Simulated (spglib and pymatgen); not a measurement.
Mn₂BiO₅: a form to analyse

Input:

```xyz
32
Lattice="7.5042 0.0000 0.0000 0.0000 8.5581 0.0000 0.0000 0.0000 5.7629" Properties=species:S:1:pos:R:3 pbc="T T T"
Mn     3.7521     0.0000     1.4902
Mn     3.7521     0.0000     4.2727
Mn     0.0000     4.2791     4.2727
Mn     0.0000     4.2791     1.4902
Mn     4.4516     5.5639     2.8815
Mn     3.0526     2.9942     2.8815
Mn     0.6995     7.2733     2.8815
Mn     6.8048     1.2848     2.8815
Bi     6.3489     7.1381     0.0000
Bi     1.1554     1.4200     0.0000
Bi     2.5968     5.6990     0.0000
Bi     4.9075     2.8591     0.0000
O      6.3363     4.7518     0.0000
O      1.1680     3.8063     0.0000
O      2.5842     8.0854     0.0000
O      4.9201     0.4727     0.0000
O      6.3942     4.8789     2.8815
O      1.1100     3.6792     2.8815
O      2.6421     7.9583     2.8815
O      4.8621     0.5998     2.8815
O      4.5807     6.8351     1.4595
O      2.9236     1.7230     4.3034
O      2.9236     1.7230     1.4595
O      4.5807     6.8351     4.3034
O      0.8285     6.0021     4.3034
O      6.6757     2.5561     1.4595
O      6.6757     2.5561     4.3034
O      0.8285     6.0021     1.4595
O      3.7521     4.2791     1.6344
O      3.7521     4.2791     4.1285
O      0.0000     0.0000     4.1285
O      0.0000     0.0000     1.6344
```

**Question.** Reduce this cell to its standard setting and name the space group.

**Answer.** Orthorhombic, point group mmm, Pearson symbol oP32; the primitive cell holds 32 atoms. Sites, in one of the equivalent choices of origin:

Space group Pbam (No. 55); a = 7.504 Å, b = 8.558 Å, c = 5.763 Å, α = β = γ = 90.00°

```csv
atom,site,symmetry,x,y,z
Mn,4f,..2,0.0000,0.5000,0.2586
Mn,4h,..m,0.4068,0.3499,0.5000
Bi,4g,..m,0.1540,0.1659,0.0000
O,4g,..m,0.1556,0.4448,0.0000
O,4h,..m,0.1479,0.4299,0.5000
O,8i,1,0.3896,0.2013,0.2533
O,4e,..2,0.0000,0.0000,0.2836
```

Structure: Materials Project mp-504697, relaxed with DFT. Analysis: spglib and pymatgen, 0.01 Å.
